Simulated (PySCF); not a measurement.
Gas-phase reaction: 2 TiCl3OH + 3 H2O2 ⇌ 2 Ti(OH)4 + 3 Cl2

Energies from PySCF, thermal terms from the rigid-rotor harmonic-oscillator model, ideal gas at 1 bar. † marks an energy on the PBE0/def2-TZVP geometry and frequencies; other levels use their own. MP2 freezes the core. 6-31G* has spherical d functions here. All species are closed-shell singlets. B3LYP is the form with VWN-RPA correlation. TiCl3OH, Ti(OH)4: computed as isolated molecules; such fragments, hydroxides, amides, oligomers or adducts are transient or little studied in the gas. MP2 isn't extrapolated to the basis-set limit.

r2SCAN/def2-TZVP† gives ΔH°(298 K) = -308 kJ.

Problem. What do B3LYP/6-31G*, PBE0/def2-QZVP†, MP2/def2-TZVPP† give?

Solution. B3LYP/6-31G*: -305 kJ; PBE0/def2-QZVP†: -332 kJ; MP2/def2-TZVPP†: -322 kJ. For scale, ΔH°(298 K) is -308 kJ at this level, -351 kJ at ωB97M-V/def2-TZVP†, and runs from -379 to -167 kJ over the 19 levels computed.
